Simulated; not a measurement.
DFT, PBE, plane waves, the program's default PAW files, spin-polarised: Ni(111) slab of 6 layers, 1x1, O adatom, atoms displaced (Ni6O), unrelaxed, 7 atoms, spin-polarised from a ferromagnetic start (1 μB on Ni). Basis and mesh were picked for this test and aren't claimed converged.

```
Quantity                                                           Result
---------------------------------------  --------------------------------
cell                                     2.49, 2.49, 21.77 Å; 90, 90, 60°
distance to the nearest atom                               2.02 to 2.47 Å
task                                                         single point
k mesh                                                            10×10×1
hamiltonian.xc                                                        pbe
kind of files                                                         paw
scf.occupations.method                                        fermi_dirac
scf.occupations.width                                              0.1 eV
output.forces                                                        true
magnetization.spin_polarized                                         true
binding of workers (--pin)                                            off
k-point pools (--kpoint-pools)                                          1
memory maximum (--max-ram)                                           8GiB
accuracy                                                 medium (default)
basis.precision                                            auto (default)
basis.xc_grid                                                 2 (default)
scf.eigensolver.kind                                       auto (default)
scf.convergence.dr2_threshold                             1e-07 (default)
scf.lower_state_search                                    light (default)
k-points after symmetry (for each spin)                                52
bands at the start                                                     72
electrons                                                             114
plane waves at Γ                                                     2203
cutoff (eV)                                                           420
FFT grid                                                        18×18×150
symmetry operations                                                     1
```

Settings of this run: scf.mixing.algorithm = auto, scf.mixing.preconditioner = kerker_dos; 4 threads.

```
iteration  dr2 (eV)     Hψ
---------  --------  -----
1            3.55e1  31074
2            5.68e0  13262
3            5.22e0   8894
4            5.52e0   8427
5            9.99e0   9165
6            3.11e0   9861
7            1.11e0   9874
8           8.54e-1  10562
9           6.88e-1  10850
10          2.74e-1  11390
11          2.16e-1   8780
12          3.42e-1   9755
13          2.42e-1   7596
14          1.74e-1   8009
…                 …      …
37          2.93e-3   7731
38          3.10e-3   7840
39          1.96e-3   7920
40          2.20e-3   7944
41          1.79e-3   7597
42          1.35e-3   7728
43          8.49e-4   9300
44          5.93e-4   8136
…                 …      …
65          5.92e-7   7657
66          4.15e-7   9290
67          7.35e-7  20162
68          1.47e-7  43403
69          1.34e-6  17390
70          1.97e-7  15483
71          5.58e-9  15392
72          5.02e-9  15392
```

It converged after 72 SCF iterations.

The cycle is slow. Which setting should be changed?

One answer among several that fit: scf.mixing.preconditioner = auto (default) (20 SCF iterations) or scf.mixing.preconditioner = ldos (20 SCF iterations), all else kept. The other changes of this size gave: scf.mixing.preconditioner = local_kerker (34); scf.mixing.preconditioner = none (46); scf.mixing.preconditioner = kerker (56). In that run the program took: scf.mixing.algorithm MSR1, scf.mixing.preconditioner LDOS, scf.eigensolver.kind band_cg, --slots 4. The first change moves the result by: energy under 0.001 meV/atom, forces (largest component) 0.039 meV/Å, magnetization under 0.001 μB/atom, absolute magnetization under 0.001 μB/atom. Counts are of single runs.

Keys are those of the program.
